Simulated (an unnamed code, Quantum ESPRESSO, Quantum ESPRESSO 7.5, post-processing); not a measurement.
# 2H-NbOSe, 1 layer in an electric field

How does 2H-NbOSe, 1 layer respond to a gate-like field without added charge?

Method: plane-wave DFT, PBE, GBRV ultrasoft pseudopotentials (geometry and cross-check by the unnamed code with PAW datasets; geometry under PBE), in Quantum ESPRESSO 7.5.

Most raw output is cut from this account.

## 1. The starting structure

The cell holds 3 atoms: 1 Se, 1 Nb and 1 O. Cell: a = 3.210 Å, b = 3.210 Å, c = 20.059 Å, α = 90.0°, β = 90.0°, γ = 120.0°. It derives from NbOSe. Vacuum lies along c.

This sheet is a model structure: its symmetry is held, and its stability is not tested here.

This run has no spin polarisation although its electron count is odd. A spin-polarised state was not tried and may lie lower.

## 2. Geometry from the unnamed code

The geometry comes first, from a plane-wave PAW code, so that the later runs on this slab share one structure.

File input.yaml:

```yaml
crystal:
  lattice:
    - [3.210232, 0.0, 0.0]
    - [-1.605116, 2.780142464, 0.0]
    - [0.0, 0.0, 20.0592870726]
  atoms:
    - { symbol: Se, position: [0.3333333333, 0.6666666667, 0.4237438733] }
    - { symbol: Nb, position: [0.0, 0.0, 0.5213475889] }
    - { symbol: O, position: [0.3333333333, 0.6666666667, 0.5762561267] }
kpoints:
  mp_grid: { grid: [12, 12, 1] }
hamiltonian:
  xc: pbe
scf:
  occupations: { method: fermi_dirac, width: 0.05 }
  convergence: { dr2_threshold: 1.0e-08 }
efield:
  axis: 3
  dipole_correction: true
  ramp_position: 0.97
  ramp_width: 0.04
relax:
  f_tol: 0.01
  cell: { fix: [c, alpha, beta] }
output:
  write_potential: true
  write_density: true
  volumetric_format: npy
```

On the command line:

```console
$ dft run input.yaml --threads 4 --pin off --max-ram 8192MiB --backend cpu --events-out ev --progress --plain --runs-dir out
```

Run time: 12 s. Hardware: 4 threads of Arm Neoverse V2, shared host; peak memory 0.49 GiB; 43 s of CPU time.

The steps of the relaxation:

| step | energy less that of the first step (eV) | largest force component (eV/Å) | pressure (GPa) | volume (Å³) |
| --- | --- | --- | --- | --- |
| 1 | 0.0000 | 1.8003 | -2.42 | 179.03 |
| 2 | -0.1236 | 1.8186 | 1.62 | 179.82 |
| 3 | -0.2159 | 0.2534 | -0.40 | 180.78 |
| 4 | -0.2193 | 0.0430 | -0.06 | 180.42 |
| 5 | -0.2194 | 0.0056 | 0.00 | 180.42 |
| 6* | -0.2200 | 0.0056 | 0.00 | 180.42 |

Relaxation steps marked * repeat the geometry before them on a plane-wave basis chosen anew for their cell, so energy and pressure can jump there.

Forces are held to the 6 operations that the run works with; a distortion that breaks them can't arise in this run.

| cell as run | before | after | change |
| --- | --- | --- | --- |
| a (Å) | 3.210 | 3.223 | +0.4 % |
| b (Å) | 3.210 | 3.223 | +0.4 % |

The atoms that moved most (Å, along periodic axes as changes of fractional coordinates times the final cell, across vacuum about the mean position):

| atom | dx | dy | dz | length |
| --- | --- | --- | --- | --- |
| Se1 | 0.000 | 0.000 | 0.126 | 0.126 |
| O3 | 0.000 | 0.000 | -0.120 | 0.120 |
| Nb2 | 0.000 | 0.000 | -0.006 | 0.006 |

Final coordinates:

```xyz
3
Lattice="3.2227 0.0000 0.0000 -1.6114 2.7910 0.0000 0.0000 0.0000 20.0593" Properties=species:S:1:pos:R:3
Se    0.0000    1.8606    8.6260
Nb    0.0000    0.0000   10.4515
O     0.0000    1.8606   11.4396
```

Numbers from this step:

| Item | Value |
| --- | --- |
| free energy | -10590.7677 eV |
| energy at zero smearing | -10590.7484 eV |
| smearing term TS | 0.03858 eV |
| Fermi energy | -0.6798 eV |
| symmetry operations | 6 |
| work function of the upper face | 5.529 eV |
| work function of the lower face | 5.267 eV |
| dipole along the normal | -0.01299 e·Å |

## 3. SCF with pw.x: no field

The zero-field run is the reference. tefield and dipfield are on already, so that all runs share k-points and boundary.

Level of this step: plane-wave DFT, PBE, GBRV ultrasoft pseudopotentials (Quantum ESPRESSO 7.5).

File f0.in:

```
&control
  prefix = 'f0'
  outdir = './out'
  pseudo_dir = './pseudo'
  calculation = 'scf'
  tprnfor = .true.
  tefield = .true.
  dipfield = .true.
/
&system
  ibrav = 0
  nat = 3
  ntyp = 3
  ecutwfc = 40
  ecutrho = 200
  occupations = 'smearing'
  smearing = 'fd'
  degauss = 0.004
  edir = 3
  emaxpos = 0.97
  eopreg = 0.04
  eamp = 0.0
/
&electrons
  conv_thr = 1e-09
  mixing_beta = 0.4
  electron_maxstep = 120
  mixing_mode = 'plain'
/
ATOMIC_SPECIES
  Se  78.9710  se_pbe_v1.uspp.F.UPF
  Nb  92.9064  nb_pbe_v1.uspp.F.UPF
  O   15.9990  o_pbe_v1.2.uspp.F.UPF
CELL_PARAMETERS angstrom
  3.22273750377080 0.00000000000000 0.00000000000000
  -1.61136875188540 2.79097254799436 0.00000000000000
  0.00000000000000 0.00000000000000 20.05928707260000
ATOMIC_POSITIONS crystal
  Se  0.333333333333 0.666666666667 0.430026154076
  Nb  -0.000000000000 -0.000000000000 0.521031564179
  O   0.333333333333 0.666666666667 0.570289870645
K_POINTS automatic
  12 12 1 0 0 0
```

On the command line:

```console
$ OMP_NUM_THREADS=1 mpirun -n 4 pw.x -nk 4 -in f0.in > f0.out
```

This step gave:

- free energy: -2639.7295 eV
- energy at zero smearing: -2639.7078 eV
- Fermi energy: -0.9806 eV
- dipole along the normal: -0.01341 e·Å

The run needed 12 iterations to bring the estimated error under 1e-09 Ry; the largest force on any atom, held or free, is 0.02 eV/Å.

## 4. Electrostatic potential

The vacuum level is read from the electrostatic potential (plot_num = 11), averaged over planes.

File f0.pot.in:

```
&inputpp
  prefix = 'f0'
  outdir = './out'
  filplot = 'f0.pot.dat'
  plot_num = 11
/
```

On the command line:

```console
$ OMP_NUM_THREADS=1 mpirun -n 4 pp.x -in f0.pot.in > f0.pot.out
```

Read from the output:

```
work function of the upper face                                       : 5.536 eV
slope of the potential above                                          : 1.23e-6 eV/Å
upper vacuum line continued to the top atoms, over the Fermi level    : 5.536 eV
slope of the potential below                                          : -1.96e-5 eV/Å
lower vacuum line continued to the bottom atoms, over the Fermi level : 5.267 eV
```

The vacuum is flat to 0.1 meV/Å, so its level is well defined. Inside the slab the curve depends on the local part of the pseudopotentials; only the vacuum level has a meaning of its own.

## 5. Bands along a path: no field

A bands run reads the converged density and follows the path given under K_POINTS.

f0.bands.in, as its differences from the input of step 3:

```diff
@@ -1,7 +1,6 @@
 &control
-  prefix = 'f0'
+  prefix = 'f0.bands'
   outdir = './out'
   pseudo_dir = './pseudo'
-  calculation = 'scf'
-  tprnfor = .true.
+  calculation = 'bands'
   tefield = .true.
@@ -22,8 +21,9 @@
   eamp = 0.0
+  nbnd = 18
 /
 &electrons
-  conv_thr = 1e-09
+  conv_thr = 1e-07
   mixing_beta = 0.4
   electron_maxstep = 120
-  mixing_mode = 'plain'
+  mixing_mode = 'local-TF'
 /
@@ -41,3 +41,7 @@
   O   0.333333333333 0.666666666667 0.570289870645
-K_POINTS automatic
-  12 12 1 0 0 0
+K_POINTS crystal_b
+4
+  0.0000000000 0.0000000000 0.0000000000 14
+  0.5000000000 0.0000000000 0.0000000000 14
+  0.3333333333 0.3333333333 0.0000000000 14
+  0.0000000000 0.0000000000 0.0000000000 1
```

On the command line:

```console
$ cp -r out/f0.save out/f0.bands.save
$ cp out/f0.xml out/f0.bands.xml
$ OMP_NUM_THREADS=1 mpirun -n 4 pw.x -nk 4 -in f0.bands.in > f0.bands.out
```

Band numbers count within the set of bands kept for display. Electronic bands along the path, in eV, zero at the Fermi level; # counts the bands kept:

| point | #4 | #5 | #6 | #7 | #8 | #9 | #10 | #11 |
| --- | --- | --- | --- | --- | --- | --- | --- | --- |
| Γ | -2.70 | -0.66 | -0.66 | 1.24 | 3.16 | 3.16 | 3.47 | 3.47 |
| halfway | -3.02 | -2.09 | -1.10 | 0.17 | 2.32 | 2.91 | 3.57 | 4.23 |
| M | -4.35 | -1.89 | -1.13 | -0.10 | 2.37 | 2.99 | 3.44 | 4.61 |
| halfway | -4.18 | -2.43 | -1.90 | 0.03 | 2.07 | 3.15 | 3.76 | 4.26 |
| K | -4.17 | -3.56 | -1.91 | -0.14 | 1.81 | 3.33 | 4.13 | 4.21 |
| halfway | -3.10 | -2.22 | -1.53 | 0.09 | 2.31 | 2.84 | 3.47 | 4.37 |
| Γ | -2.70 | -0.66 | -0.66 | 1.24 | 3.16 | 3.16 | 3.47 | 3.47 |

## 6. SCF with pw.x: field 0.1 V/Å

eamp is the field in Hartree atomic units (1 a.u. = 51.42 V/Å). With dipfield on, it is the field in the vacuum beside an isolated sheet. The run starts from the density of the one before.

f1.in, as its differences from the input of step 3:

```diff
@@ -1,3 +1,3 @@
 &control
-  prefix = 'f0'
+  prefix = 'f1'
   outdir = './out'
@@ -21,3 +21,3 @@
   eopreg = 0.04
-  eamp = 0.0
+  eamp = 0.00194469
 /
@@ -28,2 +28,3 @@
   mixing_mode = 'plain'
+  startingpot = 'file'
 /
```

On the command line:

```console
$ cp -r out/f0.save out/f1.save
$ OMP_NUM_THREADS=1 mpirun -n 4 pw.x -nk 4 -in f1.in > f1.out
```

Read from the output:

```
free energy             : -2639.7292 eV
energy at zero smearing : -2639.7076 eV
Fermi energy            : -0.9844 eV
dipole along the normal : 0.008952 e·Å
```

The dipole goes from -0.0134 to 0.0090 e Å, 0.2236 e Å per V/Å.

## 7. Electrostatic potential

File f1.pot.in:

```
&inputpp
  prefix = 'f1'
  outdir = './out'
  filplot = 'f1.pot.dat'
  plot_num = 11
/
```

On the command line:

```console
$ OMP_NUM_THREADS=1 mpirun -n 4 pp.x -in f1.pot.in > f1.pot.out
```

Read from the output:

| Property | Result |
| --- | --- |
| slope of the potential above | 0.1000 eV/Å |
| upper vacuum line continued to the top atoms, over the Fermi level | 5.479 eV |
| slope of the potential below | 0.09998 eV/Å |
| lower vacuum line continued to the bottom atoms, over the Fermi level | 5.377 eV |

The slope in the vacuum is 0.100 eV/Å for an applied 0.10 V/Å, as it should be.

## 8. SCF with pw.x: field 0.2 V/Å

f2.in, as its differences from the input of step 6:

```diff
@@ -1,3 +1,3 @@
 &control
-  prefix = 'f1'
+  prefix = 'f2'
   outdir = './out'
@@ -21,3 +21,3 @@
   eopreg = 0.04
-  eamp = 0.00194469
+  eamp = 0.00388938
 /
```

On the command line:

```console
$ cp -r out/f0.save out/f2.save
$ OMP_NUM_THREADS=1 mpirun -n 4 pw.x -nk 4 -in f2.in > f2.out
```

This step gave:

| Item | Value |
| --- | --- |
| free energy | -2639.7313 eV |
| energy at zero smearing | -2639.7096 eV |
| Fermi energy | -0.9889 eV |
| dipole along the normal | 0.03133 e·Å |

The dipole goes from -0.0134 to 0.0313 e Å, 0.2237 e Å per V/Å.

## 9. Electrostatic potential

File f2.pot.in:

```
&inputpp
  prefix = 'f2'
  outdir = './out'
  filplot = 'f2.pot.dat'
  plot_num = 11
/
```

On the command line:

```console
$ OMP_NUM_THREADS=1 mpirun -n 4 pp.x -in f2.pot.in > f2.pot.out
```

Read from the output:

```
slope of the potential above                                          : 0.2000 eV/Å
upper vacuum line continued to the top atoms, over the Fermi level    : 5.422 eV
slope of the potential below                                          : 0.2000 eV/Å
lower vacuum line continued to the bottom atoms, over the Fermi level : 5.489 eV
```

The slope in the vacuum is 0.200 eV/Å for an applied 0.20 V/Å, as it should be.

## 10. Bands along a path: field 0.2 V/Å

f2.bands.in, as its differences from the input of step 5:

```diff
@@ -1,3 +1,3 @@
 &control
-  prefix = 'f0.bands'
+  prefix = 'f2.bands'
   outdir = './out'
@@ -20,3 +20,3 @@
   eopreg = 0.04
-  eamp = 0.0
+  eamp = 0.00388938
   nbnd = 18
```

On the command line:

```console
$ cp -r out/f2.save out/f2.bands.save
$ cp out/f2.xml out/f2.bands.xml
$ OMP_NUM_THREADS=1 mpirun -n 4 pw.x -nk 4 -in f2.bands.in > f2.bands.out
```

Band numbers count within the set of bands kept for display. Electronic bands along the path, in eV, zero at the Fermi level; # counts the bands kept:

| point | #4 | #5 | #6 | #7 | #8 | #9 | #10 | #11 |
| --- | --- | --- | --- | --- | --- | --- | --- | --- |
| Γ | -2.72 | -0.67 | -0.67 | 1.25 | 3.15 | 3.15 | 3.46 | 3.46 |
| halfway | -3.03 | -2.11 | -1.12 | 0.17 | 2.30 | 2.90 | 3.57 | 4.23 |
| M | -4.34 | -1.91 | -1.15 | -0.10 | 2.37 | 2.98 | 3.43 | 4.60 |
| halfway | -4.17 | -2.45 | -1.91 | 0.03 | 2.07 | 3.14 | 3.74 | 4.26 |
| K | -4.18 | -3.57 | -1.93 | -0.14 | 1.81 | 3.31 | 4.13 | 4.20 |
| halfway | -3.11 | -2.24 | -1.55 | 0.09 | 2.29 | 2.83 | 3.48 | 4.36 |
| Γ | -2.72 | -0.67 | -0.67 | 1.25 | 3.15 | 3.15 | 3.46 | 3.46 |

Upper empty bands that drop with the field can be states of the vacuum, held by the sawtooth; they depend on the cell's width.

## 11. Self-consistent run: field -0.2 V/Å

f3.in, as its differences from the input of step 8:

```diff
@@ -1,3 +1,3 @@
 &control
-  prefix = 'f2'
+  prefix = 'f3'
   outdir = './out'
@@ -21,3 +21,3 @@
   eopreg = 0.04
-  eamp = 0.00388938
+  eamp = -0.00388938
 /
```

On the command line:

```console
$ cp -r out/f0.save out/f3.save
$ OMP_NUM_THREADS=1 mpirun -n 4 pw.x -nk 4 -in f3.in > f3.out
```

Read from the output:

```
free energy             : -2639.7366 eV
energy at zero smearing : -2639.7149 eV
Fermi energy            : -0.975 eV
dipole along the normal : -0.05811 e·Å
```

The dipole goes from -0.0134 to -0.0581 e Å, 0.2235 e Å per V/Å.

## 12. Electrostatic potential

File f3.pot.in:

```
&inputpp
  prefix = 'f3'
  outdir = './out'
  filplot = 'f3.pot.dat'
  plot_num = 11
/
```

On the command line:

```console
$ OMP_NUM_THREADS=1 mpirun -n 4 pp.x -in f3.pot.in > f3.pot.out
```

Read from the output:

```
slope of the potential above                                          : -0.2000 eV/Å
upper vacuum line continued to the top atoms, over the Fermi level    : 5.654 eV
slope of the potential below                                          : -0.2000 eV/Å
lower vacuum line continued to the bottom atoms, over the Fermi level : 5.048 eV
```

The slope in the vacuum is -0.200 eV/Å for an applied -0.20 V/Å, as it should be.

Each curve counts from the Fermi level of its own run.

The runs together. Potential energy against z:

| z (Å) | potential at 0 V/Å (eV) | potential at 0.1 V/Å (eV) | potential at 0.2 V/Å (eV) | potential at -0.2 V/Å (eV) |
| --- | --- | --- | --- | --- |
| 0 | 5.33 | 4.97 | 4.61 | 6.06 |
| 1 | 5.27 | 4.61 | 3.96 | 6.57 |
| 2 | 5.27 | 4.71 | 4.16 | 6.37 |
| 3 | 5.27 | 4.81 | 4.36 | 6.17 |
| 4 | 5.27 | 4.91 | 4.56 | 5.97 |
| 5 | 5.27 | 5.01 | 4.76 | 5.77 |
| 6 | 5.25 | 5.09 | 4.94 | 5.55 |
| 7 | 4.84 | 4.78 | 4.71 | 4.97 |
| 8 | -3.50 | -3.52 | -3.53 | -3.47 |
| 9 | -11.6 | -11.6 | -11.6 | -11.6 |
| 10 | -15.7 | -15.7 | -15.7 | -15.7 |
| 11 | -14.6 | -14.6 | -14.6 | -14.6 |
| 12 | 1.97 | 2.00 | 2.03 | 1.92 |
| 13 | 5.44 | 5.54 | 5.64 | 5.24 |
| 14 | 5.53 | 5.73 | 5.93 | 5.14 |
| 15 | 5.54 | 5.83 | 6.13 | 4.94 |
| 16 | 5.54 | 5.93 | 6.33 | 4.74 |
| 17 | 5.54 | 6.03 | 6.53 | 4.54 |
| 18 | 5.54 | 6.13 | 6.73 | 4.34 |
| 19 | 5.54 | 6.23 | 6.93 | 4.14 |

## 13. Bands along a path: field -0.2 V/Å

f3.bands.in, as its differences from the input of step 10:

```diff
@@ -1,3 +1,3 @@
 &control
-  prefix = 'f2.bands'
+  prefix = 'f3.bands'
   outdir = './out'
@@ -20,3 +20,3 @@
   eopreg = 0.04
-  eamp = 0.00388938
+  eamp = -0.00388938
   nbnd = 18
```

On the command line:

```console
$ cp -r out/f3.save out/f3.bands.save
$ cp out/f3.xml out/f3.bands.xml
$ OMP_NUM_THREADS=1 mpirun -n 4 pw.x -nk 4 -in f3.bands.in > f3.bands.out
```

Band numbers count within the set of bands kept for display. The electronic bands at the labelled points (eV, zero at the Fermi level; # counts the bands kept):

| point | #4 | #5 | #6 | #7 | #8 | #9 | #10 | #11 |
| --- | --- | --- | --- | --- | --- | --- | --- | --- |
| Γ | -2.67 | -0.65 | -0.65 | 1.24 | 3.16 | 3.16 | 3.48 | 3.48 |
| halfway | -3.01 | -2.06 | -1.09 | 0.17 | 2.33 | 2.92 | 3.56 | 4.24 |
| M | -4.37 | -1.87 | -1.12 | -0.11 | 2.38 | 3.00 | 3.45 | 4.62 |
| halfway | -4.19 | -2.42 | -1.88 | 0.03 | 2.07 | 3.16 | 3.77 | 4.27 |
| K | -4.16 | -3.55 | -1.90 | -0.13 | 1.81 | 3.35 | 4.14 | 4.23 |
| halfway | -3.09 | -2.21 | -1.52 | 0.09 | 2.32 | 2.85 | 3.47 | 4.38 |
| Γ | -2.67 | -0.65 | -0.65 | 1.24 | 3.16 | 3.16 | 3.48 | 3.48 |

Upper empty bands that drop with the field can be states of the vacuum, held by the sawtooth; they depend on the cell's width.

## 14. Valence density

The density shows how far the electrons spill into the vacuum.

File f0.rho.in:

```
&inputpp
  prefix = 'f0'
  outdir = './out'
  filplot = 'f0.rho.dat'
  plot_num = 0
/
```

On the command line:

```console
$ OMP_NUM_THREADS=1 mpirun -n 4 pp.x -in f0.rho.in > f0.rho.out
```

This step gave:

| Quantity | Value |
| --- | --- |
| electrons by integration | 25.00 e |

Mean over planes. Valence density, planar mean against z:

| z (Å) | valence density, planar mean (e/Å³) |
| --- | --- |
| 5 | 5.4e-5 |
| 6 | 0.00103 |
| 7 | 0.0220 |
| 8 | 0.285 |
| 9 | 0.392 |
| 10 | 0.821 |
| 11 | 0.970 |
| 12 | 0.264 |
| 13 | 0.00664 |
| 14 | 2.1e-4 |
| 15 | 7.3e-6 |

Valence density in the ca plane at fractional y = 0.667, with atoms of Se and O within 0.2 Å of it. It is the smooth field of the valence electrons, not physical close to the nuclei.

Values in e/Å³, 5 rows by 16 columns, each cell a mean:
```
0.0 0.0 0.0 0.0 0.0 0.1 0.2 0.6 0.3 0.0 0.0 0.0 0.0 0.0 0.0 0.0
0.0 0.0 0.0 0.0 0.0 0.3 0.4 0.4 0.4 0.1 0.0 0.0 0.0 0.0 0.0 0.0
0.0 0.0 0.0 0.0 0.2 0.7 0.7 0.3 2.8 1.0 0.0 0.0 0.0 0.0 0.0 0.0
0.0 0.0 0.0 0.0 0.2 0.9 0.8 0.4 4.1 1.5 0.0 0.0 0.0 0.0 0.0 0.0
0.0 0.0 0.0 0.0 0.1 0.5 0.6 0.3 0.7 0.2 0.0 0.0 0.0 0.0 0.0 0.0
```
Columns run along c (16.0 Å, from fractional 0.15 to 0.94 of the cell), rows up along a (3.2 Å). Atoms in or near the plane, at fractional coordinates: Se at (0.43, 0.33), O at (0.57, 0.33).

The density integrates to 25.000 electrons, as the 25 of the input ask.

## 15. Valence density

File f2.rho.in:

```
&inputpp
  prefix = 'f2'
  outdir = './out'
  filplot = 'f2.rho.dat'
  plot_num = 0
/
```

On the command line:

```console
$ OMP_NUM_THREADS=1 mpirun -n 4 pp.x -in f2.rho.in > f2.rho.out
```

## 16. Charge moved by a field of 0.2 V/Å

Numbers from this step:

| Quantity | Value |
| --- | --- |
| largest charge moved across a plane | 0.001157 e/Å² |
| dipole step | -0.9000 eV |

The planar mean by z:

| z (Å) | planar mean (e/Å³) |
| --- | --- |
| 2.5 | 2.7e-8 |
| 3.0 | 8.5e-8 |
| 3.5 | 2.8e-7 |
| 4.0 | 9.1e-7 |
| 4.5 | 2.9e-6 |
| 5.0 | 9.1e-6 |
| 5.5 | 2.8e-5 |
| 6.0 | 7.8e-5 |
| 6.5 | 2.0e-4 |
| 7.0 | 4.6e-4 |
| 7.5 | 7.2e-4 |
| 8.0 | 4.1e-4 |
| 8.5 | 2.2e-4 |
| 9.0 | 2.1e-4 |
| 9.5 | -2.1e-4 |
| 10.0 | -1.9e-4 |
| 10.5 | 2.0e-4 |
| 11.0 | -2.6e-4 |
| 11.5 | -3.5e-4 |
| 12.0 | -7.2e-4 |
| 12.5 | -5.0e-4 |
| 13.0 | -1.9e-4 |
| 13.5 | -6.3e-5 |
| 14.0 | -1.9e-5 |
| 14.5 | -5.1e-6 |
| 15.0 | -1.4e-6 |
| 15.5 | -3.7e-7 |
| 16.0 | -9.8e-8 |
| 16.5 | -3.0e-8 |

[end of part 1 of 2]

[Logs are printed without paths, hosts, clocks, repeated set-up lines and the standing remarks that a program may print on its own settings, such as how far it seeks lower states.]

[Hosts, paths, dates, database ids (printed as entryN), source tags and the programs' standing remarks are cut or masked in the printed files.]

[Maps of the electrostatic potential energy from the unnamed code leave out the sawtooth potential of an applied field or a dipole correction, so their vacuum need not be flat; planar profiles and work functions include it.]
